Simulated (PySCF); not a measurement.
Gas-phase reaction: GaNH₂ + F₂ + 2 HCl = GaCl₂NH₂ + 2 HF

Computed with PySCF and rigid-rotor harmonic-oscillator thermochemistry at 1 bar. † marks an energy on the PBE0/def2-TZVP geometry and frequencies; other levels use their own. MP2 freezes the core. All species are closed-shell singlets. Ga: all electrons, no relativistic terms. GaNH₂, GaCl₂NH₂: computed as isolated molecules; such fragments, hydroxides, amides, oligomers or adducts are transient or little studied in the gas. MP2 isn't extrapolated to the basis-set limit; its ΔH°(298 K) is -825.6 kJ in def2-SVP and -852.7 kJ in def2-TZVPP. The harmonic model lacks anharmonicity and excited electronic states, which grow with temperature; levels with a mode under 35 cm⁻¹ are left out. Soft modes under 120 cm⁻¹ make the harmonic entropy rough for GaCl₂NH₂. Warning, point group unlike the PBE0 one: GaCl₂NH₂ (PBE/def2-SVP).

```csv
level,"ΔE electronic, kJ","ΔH°(298 K), kJ","ΔS°(298 K), J/K","ΔG°(2000 K), kJ"
BLYP/def2-TZVP†,-708,-690,-131,-450
M06-2X/def2-TZVP†,-842,-824,-131,-584
MP2/def2-SVP†,-844,-826,-131,-586
PBE/def2-SVP,-721,-703,-134,-456
PBE/def2-TZVP†,-747,-728,-131,-489
PBE0/def2-QZVP†,-808,-789,-131,-550
PBE0/def2-SVP†,-783,-765,-131,-525
PBE0/def2-TZVP,-799,-780,-131,-541
LDA/def2-TZVP†,-803,-784,-131,-545
```
ΔH° is lowest at MP2/def2-SVP† and highest at BLYP/def2-TZVP†. No reference value is set beside these.
